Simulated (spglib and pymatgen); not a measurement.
This cell was written in a non-standard basis with a shifted origin.

```yaml
crystal:
  lattice:
    - [2.69710, 1.73137, -8.02447]
    - [2.82411, -1.92095, 3.63626]
    - [-3.67455, -3.15943, 1.18478]
  atoms:
    - { symbol: Nd, position: [0.12871, 0.41408, 0.50493] }
    - { symbol: Nd, position: [0.62871, 0.91408, 0.50493] }
    - { symbol: Nd, position: [0.62871, 0.41408, 0.00493] }
    - { symbol: Tl, position: [0.12871, 0.91408, 0.00493] }
```

**Question.** What is the symmetry of this crystal? Give space group, standard cell and sites.

**Answer.** Cubic, point group m-3m, Pearson symbol cP4, Cu3Au type structure; the primitive cell holds 4 atoms. Sites, in one of the equivalent choices of origin:

Space group Pm-3m (No. 221); a = b = c = 4.9888 Å, α = β = γ = 90.00°

```
atom  site  symmetry       x       y       z
----  ----  --------  ------  ------  ------
Nd      3c    4/mm.m  0.0000  0.5000  0.5000
Tl      1a      m-3m  0.0000  0.0000  0.0000
```

The structure is the DFT-relaxed one (GGA, GGA+U or r2SCAN) of Materials Project entry mp-1533. Analysis: spglib and pymatgen, 0.01 Å.
